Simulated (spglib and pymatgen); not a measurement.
## Ho(SiIr)₂ in P4/nmm

Space group P4/nmm, origin choice 1 (No. 129); a = b = 4.058 Å, c = 9.757 Å, α = β = γ = 90.00°

```json
[
 {"atom": "Ho", "site": "2c", "symmetry": "4mm", "x": "0.0000", "y": "0.5000", "z": "0.2524"},
 {"atom": "Si", "site": "2b", "symmetry": "-4m2", "x": "0.5000", "y": "0.5000", "z": "0.5000"},
 {"atom": "Si", "site": "2c", "symmetry": "4mm", "x": "0.5000", "y": "0.0000", "z": "0.1305"},
 {"atom": "Ir", "site": "2a", "symmetry": "-4m2", "x": "0.0000", "y": "0.0000", "z": "0.0000"},
 {"atom": "Ir", "site": "2c", "symmetry": "4mm", "x": "0.5000", "y": "0.0000", "z": "0.3702"}
]
```

**Question.** List all atoms of the conventional cell.

**Answer.** 10 atoms, in fractional coordinates:

```
atom       x       y       z
----  ------  ------  ------
Ho    0.0000  0.5000  0.2524
Ho    0.5000  0.0000  0.7476
Si    0.0000  0.0000  0.5000
Si    0.5000  0.5000  0.5000
Si    0.0000  0.5000  0.8695
Si    0.5000  0.0000  0.1305
Ir    0.0000  0.0000  0.0000
Ir    0.5000  0.5000  0.0000
Ir    0.0000  0.5000  0.6298
Ir    0.5000  0.0000  0.3702
```

Coordinates from mp-1079197 of the Materials Project (computed, not measured). Analysis: spglib and pymatgen, 0.01 Å.
